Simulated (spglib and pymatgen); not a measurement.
## Rb$_{2}$FeI$_{4}$ structure problem

```cif
data_Fe2I8Rb4
_chemical_formula_sum 'Rb4 Fe2 I8'
_space_group_name_H-M_alt 'P21'
_space_group_IT_number 4
_space_group_name_Hall 'P 2yb'
_cell_length_a 7.76362
_cell_length_b 8.24529
_cell_length_c 10.40300
_cell_angle_alpha 90.000
_cell_angle_beta 109.571
_cell_angle_gamma 90.000
loop_
_space_group_symop_operation_xyz
  'x, y, z'
  '-x, y+1/2, -z'
loop_
_atom_site_label
_atom_site_type_symbol
_atom_site_symmetry_multiplicity
_atom_site_Wyckoff_symbol
_atom_site_fract_x
_atom_site_fract_y
_atom_site_fract_z
_atom_site_occupancy
Rb1 Rb 2 a 0.20033 0.73864 0.04038 1
Rb2 Rb 2 a 0.71413 0.23982 0.41939 1
Fe1 Fe 2 a 0.20770 0.24508 0.79050 1
I1 I 2 a 0.37529 0.24911 0.05700 1
I2 I 2 a 0.41661 0.25125 0.63781 1
I3 I 2 a 0.99040 0.99039 0.73072 1
I4 I 2 a 0.01695 0.99442 0.27596 1
```

Q: Compute the powder pattern for Cu Kα1 radiation (λ = 1.54056 Å).

A: Simulated powder pattern, Cu Kα1, λ = 1.54056 Å (kinematic, ideal powder, no thermal factors, no anomalous dispersion; the 30 strongest lines at most, above 1 %, up to 2θ = 90°):

| 2θ (°) | d (Å) | I/Imax (%) | hkl |
|---|---|---|---|
| 12.09 | 7.315 | 6.0 | (100) |
| 12.43 | 7.115 | 5.5 | (-1 0 1) |
| 14.02 | 6.310 | 11 | (011) |
| 18.09 | 4.901 | 7.7 | (002)+(-1 0 2) |
| 21.54 | 4.123 | 15 | (020) |
| 24.77 | 3.592 | 71 | (120) |
| 25.01 | 3.558 | 100 | (-2 0 2)+(102) |
| 26.64 | 3.343 | 15 | (210) |
| 27.27 | 3.267 | 13 | (003) |
| 27.28 | 3.267 | 55 | (-2 1 2)+(112) |
| 27.80 | 3.206 | 9.8 | (121) |
| 28.26 | 3.155 | 87 | (-1 2 2)+(022) |
| 32.70 | 2.736 | 28 | (220) |
| 34.46 | 2.601 | 31 | (-1 0 4) |
| 38.47 | 2.338 | 11 | (310) |
| 40.22 | 2.240 | 10 | (123) |
| 41.48 | 2.175 | 17 | (-2 3 2)+(132) |
| 41.61 | 2.169 | 32 | (-3 2 2)+(222) |
| 42.90 | 2.106 | 19 | (-2 2 4)+(024) |
| 43.89 | 2.061 | 22 | (040) |
| 44.26 | 2.045 | 8.0 | (213) |
| 44.49 | 2.035 | 6.5 | (-2 0 5) |
| 46.81 | 1.939 | 7.2 | (-4 0 2)+(302) |
| 48.16 | 1.888 | 11 | (-4 1 2)+(312) |
| 48.24 | 1.885 | 17 | (-3 2 4)+(124) |
| 51.17 | 1.784 | 27 | (-2 4 2)+(142) |
| 51.58 | 1.770 | 5.8 | (025) |
| 56.96 | 1.615 | 14 | (-1 4 4) |
| 58.00 | 1.589 | 5.7 | (-2 2 6)+(-1 2 6) |
| 71.20 | 1.323 | 6.0 | (-1 6 2)+(062) |

Structure: Materials Project mp-568928, relaxed with DFT. Worked out with spglib and pymatgen to 0.01 Å.
